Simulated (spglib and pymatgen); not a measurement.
## KCr$_{5}$S$_{8}$: one structure

Here is the system:

```
CELL_PARAMETERS angstrom
      8.99045    -1.74677     0.00000
      8.99045     1.74677     0.00000
     -2.31917     0.00000     8.38979
ATOMIC_POSITIONS crystal
  K  0.50000 0.50000 0.50000
  Cr 0.29579 0.29579 0.66487
  Cr 0.70421 0.70421 0.33513
  Cr 0.65803 0.65803 0.97153
  Cr 0.34197 0.34197 0.02847
  Cr 0.00000 0.00000 0.00000
  S  0.76256 0.76256 0.84470
  S  0.23744 0.23744 0.15530
  S  0.82907 0.82907 0.51295
  S  0.17093 0.17093 0.48705
  S  0.91601 0.91601 0.17495
  S  0.08399 0.08399 0.82505
  S  0.57704 0.57704 0.14752
  S  0.42296 0.42296 0.85248
```

### Question
Find the space group, the conventional cell and the occupied Wyckoff positions.

### Answer
Monoclinic, point group 2/m, Pearson symbol mS28; the primitive cell holds 14 atoms. Sites, in one of the equivalent choices of origin:

Space group C2/m (No. 12); a = 17.9809 Å, b = 3.4935 Å, c = 8.7044 Å, α = 90.00°, β = 105.45°, γ = 90.00°

```
atom  site  symmetry       x       y       z
----  ----  --------  ------  ------  ------
K       2d       2/m  0.0000  0.5000  0.5000
Cr      4i         m  0.2958  0.0000  0.6649
Cr      4i         m  0.3420  0.0000  0.0285
Cr      2a       2/m  0.0000  0.0000  0.0000
S       4i         m  0.2374  0.0000  0.1553
S       4i         m  0.1709  0.0000  0.4870
S       4i         m  0.0840  0.0000  0.8251
S       4i         m  0.0770  0.5000  0.1475
```

The structure is the DFT-relaxed one (GGA, GGA+U or r2SCAN) of Materials Project entry mp-12178. Worked out with spglib and pymatgen to 0.01 Å.
